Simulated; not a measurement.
An input for the program (Bi2Te2Pb2S3 (P-3m1)):

```yaml
crystal:
  lattice:
    - [4.25788, 0.0, 0.0]
    - [-2.12894, 3.6874322463, 0.0]
    - [0.0, 0.0, 16.9431]
  atoms:
    - { symbol: Bi, position: [0.0, 0.0, 0.19477] }
    - { symbol: Bi, position: [0.0, 0.0, 0.80523] }
    - { symbol: Te, position: [0.3333333333, 0.6666666667, 0.9106] }
    - { symbol: Te, position: [0.6666666667, 0.3333333333, 0.0894] }
    - { symbol: Pb, position: [0.3333333333, 0.6666666667, 0.60123] }
    - { symbol: Pb, position: [0.6666666667, 0.3333333333, 0.39877] }
    - { symbol: S, position: [0.3333333333, 0.6666666667, 0.29817] }
    - { symbol: S, position: [0.6666666667, 0.3333333333, 0.70183] }
    - { symbol: S, position: [0.0, 0.0, 0.5] }
kpoints:
  mp_grid: { grid: [6, 6, 2] }
hamiltonian:
  xc: pbe
  pseudopotentials: { kind: paw, paw: { folder: soft_1 } }
scf:
  occupations: { method: fixed }
gw:
  n_empty_bands: 182
  ecut_chi: 110
  qp_bands: [v1, c1]
  qp_kpoints: []
  bse:
    transition_bands: [v2, c2]
    qp_source: scissors
    spin: singlet
    broadening: 0.1
    e_max: 3
    de: 0.05
    n_excitons: 8
    scissors: 0.312
```

```sh
dft run input.yaml --threads 2 --pin off --max-ram 92160MiB --backend cuda --events-out ev --progress --plain --runs-dir out --devices 1 --max-vram 13GiB
```

Estimate wall time and host memory on 1 × NVIDIA H100 80GB HBM3 (shared by 6 runs) with 2 threads of AMD EPYC 7R13 (Zen 3), shared host.

It took 35 s; on shared hardware allow 17 s to 70 s. Peak host memory was 2.4 GiB. The sizes that set the cost: 5175 plane waves a state, 14 irreducible k points, 236 bands summed, 713 plane waves in the screening, 290 rows in the electron-hole matrix and 10 SCF cycles.

The matrix is small, so building the kernel's matrix elements and any screening outweighs its diagonalisation.

[Paths, hosts, dates, memory and timing lines, banners, echoed tables and standing remarks are left out of the program output.]

[Logs are printed without paths, hosts, clocks, repeated set-up lines and the standing remarks that a program may print on its own settings, such as how far it seeks lower states.]

[Runs of the session that timed out or met a known fault of the program may be left out.]

[Cells called generated may have been cut or substituted from an entry of the Crystallography Open Database or the Materials Project.]

[Hosts, paths, dates, database ids (printed as entryN), source tags and the programs' standing remarks are cut or masked in the printed files.]
